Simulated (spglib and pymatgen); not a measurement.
Simulated powder pattern, Cu Kα, λ = 1.54184 Å (kinematic, ideal powder, no thermal factors, no anomalous dispersion; the 14 strongest lines at most, above 1 %, up to 2θ = 90°):

```tsv
2θ (°)	I/Imax (%)
16.65	23
32.18	1.1
33.66	100
39.06	31
42.73	10
51.47	1.5
56.43	43
59.26	3.4
67.33	36
70.76	7.6
73.28	2.1
83.91	5.7
86.32	1.5
```

### Question
To which candidate does the pattern belong?
A) Ba3In2Cl2O5, I4/mmm (No. 139), a = b = 4.3012 Å, c = 25.5040 Å, α = β = γ = 90.00°
B) Rb2InCuCl6, Fm-3m (No. 225), a = b = c = 10.2472 Å, α = β = γ = 90.00°
C) YCu6ClO8, Fm-3m (No. 225), a = b = c = 9.2926 Å, α = β = γ = 90.00°
D) InCu6ClO8, Fm-3m (No. 225), a = b = c = 9.2247 Å, α = β = γ = 90.00°

### Answer
D, InCu6ClO8, Fm-3m (No. 225), a = b = c = 9.2247 Å, α = β = γ = 90.00°

Other candidates: Ba3In2Cl2O5, DFT-relaxed, Materials Project mp-559933; YCu6ClO8, DFT-relaxed, Materials Project mp-1189828; Rb2InCuCl6, DFT-relaxed, Materials Project mp-1113598.

Structure: Materials Project mp-616501, relaxed with DFT. Analysis: spglib and pymatgen, 0.01 Å.
